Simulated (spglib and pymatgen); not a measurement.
An unreduced description of a crystal follows.

```xyz
12
Lattice="-0.0548 0.0000 8.9530 -5.2033 4.1212 8.9530 -5.0938 0.0000 -8.9530" Properties=species:S:1:pos:R:3 pbc="T T T"
Ce    -3.9480     1.7500     7.0102
Ce    -6.4910     1.7500     2.5803
Cu    -3.9418     1.7500     1.0394
Cu    -5.2469     3.8106     9.2718
Cu    -5.2743     3.8106    13.7483
Cu    -6.4665     1.7500    -3.4451
Cu    -6.4424     1.7500    -0.4020
Cu    -3.9177     1.7500     4.0826
Cu    -7.7938     3.8106     4.7953
Zn    -9.0916     3.8106     2.5874
Zn    -6.4959     3.8106     7.0031
Zn    -7.8212     3.8106     9.2718
```

### Question
Find the space group, the conventional cell and the occupied Wyckoff positions.

### Answer
Monoclinic, point group 2/m, Pearson symbol mP12; the primitive cell holds 12 atoms. Sites, in one of the equivalent choices of origin:

Space group P2/m (No. 10); a = 5.149 Å, b = 4.121 Å, c = 8.953 Å, α = γ = 90.00°, β = 90.35°

```
atom  site  symmetry       x       y       z
----  ----  --------  ------  ------  ------
Ce      2m         m  0.2504  0.0000  0.2526
Zn      2n         m  0.7453  0.5000  0.2534
Zn      1b       2/m  0.0000  0.5000  0.0000
Cu      1h       2/m  0.5000  0.5000  0.5000
Cu      1e       2/m  0.5000  0.5000  0.0000
Cu      1f       2/m  0.0000  0.5000  0.5000
Cu      2m         m  0.7437  0.0000  0.0805
Cu      2m         m  0.2480  0.0000  0.5796
```

The structure is the DFT-relaxed one (GGA, GGA+U or r2SCAN) of Materials Project entry mp-1226833. By spglib and pymatgen, symprec 0.01 Å.
